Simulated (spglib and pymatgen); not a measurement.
Simulated powder pattern, Cu Kα1, λ = 1.54056 Å (kinematic, ideal powder, no thermal factors, no anomalous dispersion; the 14 strongest lines at most, above 1 %, up to 2θ = 90°):

```
2θ (°)  I/Imax (%)
------  ----------
22.60           20
34.65           12
35.19           38
35.33          100
36.92           31
37.66           40
41.99           40
42.07           15
43.37           15
43.83           18
55.91           21
62.31           13
69.18           16
72.40           12
```

Q: To which candidate does the pattern belong?
A. YbInPt, P-62m (No. 189), a = b = 7.5895 Å, c = 4.0183 Å, α = β = 90.00°, γ = 120.00°
B. Yb(SiPt)2, I4/mmm (No. 139), a = b = 4.2313 Å, c = 9.8083 Å, α = β = γ = 90.00°
C. YbIn2Pt, Cmcm (No. 63), a = 4.4043 Å, b = 10.2994 Å, c = 8.0882 Å, α = β = γ = 90.00°
D. Yb3Ga9Pt2, Immm (No. 71), a = 4.2995 Å, b = 9.7147 Å, c = 12.3841 Å, α = β = γ = 90.00°

A: D, Yb3Ga9Pt2, Immm (No. 71), a = 4.2995 Å, b = 9.7147 Å, c = 12.3841 Å, α = β = γ = 90.00°

Other candidates: YbIn2Pt, DFT-relaxed, Materials Project mp-1078504; Yb(SiPt)2, DFT-relaxed, Materials Project mp-4936; YbInPt, DFT-relaxed, Materials Project mp-1078378.

Coordinates from mp-1104517 of the Materials Project (computed, not measured). Worked out with spglib and pymatgen to 0.01 Å.
